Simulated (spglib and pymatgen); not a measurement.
```cif
data_Ba4Co4O24Se8
_chemical_formula_sum 'Ba4 Co4 Se8 O24'
_space_group_name_H-M_alt 'Pnma'
_space_group_IT_number 62
_space_group_name_Hall '-P 2ac 2n'
_cell_length_a 15.34421
_cell_length_b 5.55560
_cell_length_c 7.34809
_cell_angle_alpha 90.000
_cell_angle_beta 90.000
_cell_angle_gamma 90.000
loop_
_atom_site_label
_atom_site_type_symbol
_atom_site_symmetry_multiplicity
_atom_site_Wyckoff_symbol
_atom_site_fract_x
_atom_site_fract_y
_atom_site_fract_z
_atom_site_occupancy
Ba1 Ba 4 c 0.11750 0.75000 0.42140 1
Co1 Co 4 c 0.12460 0.25000 0.79350 1
Se1 Se 4 c 0.48430 0.25000 0.37200 1
Se2 Se 4 c 0.26860 0.25000 0.46560 1
O1 O 8 d 0.47500 0.01060 0.22010 1
O2 O 4 c 0.09290 0.25000 0.07110 1
O3 O 8 d 0.27400 0.00730 0.31880 1
O4 O 4 c 0.15720 0.25000 0.51230 1
```

Q: Compute the powder pattern for Fe Kα radiation (λ = 1.93735 Å).

A: Simulated powder pattern, Fe Kα, λ = 1.93735 Å (kinematic, ideal powder, no thermal factors, no anomalous dispersion; the 30 strongest lines at most, above 1 %, up to 2θ = 90°):

```json
[
 {"2θ (°)": "24.86", "I/Imax (%)": "16", "hkl": "(210)"},
 {"2θ (°)": "26.68", "I/Imax (%)": "21", "hkl": "(301)"},
 {"2θ (°)": "31.46", "I/Imax (%)": "45", "hkl": "(102)"},
 {"2θ (°)": "33.62", "I/Imax (%)": "100", "hkl": "(311)"},
 {"2θ (°)": "33.99", "I/Imax (%)": "9.9", "hkl": "(202)"},
 {"2θ (°)": "37.61", "I/Imax (%)": "57", "hkl": "(112)"},
 {"2θ (°)": "39.02", "I/Imax (%)": "78", "hkl": "(411)"},
 {"2θ (°)": "39.80", "I/Imax (%)": "28", "hkl": "(212)"},
 {"2θ (°)": "40.01", "I/Imax (%)": "28", "hkl": "(501)"},
 {"2θ (°)": "40.82", "I/Imax (%)": "50", "hkl": "(020)"},
 {"2θ (°)": "45.16", "I/Imax (%)": "30", "hkl": "(511)"},
 {"2θ (°)": "49.06", "I/Imax (%)": "18", "hkl": "(203)"},
 {"2θ (°)": "49.44", "I/Imax (%)": "13", "hkl": "(321)"},
 {"2θ (°)": "51.80", "I/Imax (%)": "8.2", "hkl": "(113)"},
 {"2θ (°)": "51.85", "I/Imax (%)": "13", "hkl": "(022)"},
 {"2θ (°)": "52.43", "I/Imax (%)": "11", "hkl": "(122)"},
 {"2θ (°)": "56.91", "I/Imax (%)": "10", "hkl": "(322)"},
 {"2θ (°)": "58.48", "I/Imax (%)": "17", "hkl": "(521)"},
 {"2θ (°)": "59.08", "I/Imax (%)": "9.3", "hkl": "(711)"},
 {"2θ (°)": "60.08", "I/Imax (%)": "18", "hkl": "(413)"},
 {"2θ (°)": "60.67", "I/Imax (%)": "15", "hkl": "(800)"},
 {"2θ (°)": "65.66", "I/Imax (%)": "15", "hkl": "(223)+(204)"},
 {"2θ (°)": "66.41", "I/Imax (%)": "10", "hkl": "(603)"},
 {"2θ (°)": "67.97", "I/Imax (%)": "9.4", "hkl": "(114)"},
 {"2θ (°)": "69.74", "I/Imax (%)": "12", "hkl": "(331)"},
 {"2θ (°)": "72.20", "I/Imax (%)": "9.1", "hkl": "(132)"},
 {"2θ (°)": "73.11", "I/Imax (%)": "12", "hkl": "(431)"},
 {"2θ (°)": "75.72", "I/Imax (%)": "12", "hkl": "(820)"},
 {"2θ (°)": "80.97", "I/Imax (%)": "19", "hkl": "(623)+(604)"},
 {"2θ (°)": "88.44", "I/Imax (%)": "11", "hkl": "(040)"}
]
```

Structure: Materials Project mp-567548, relaxed with DFT. (spglib and pymatgen; tolerance 0.01 Å.)
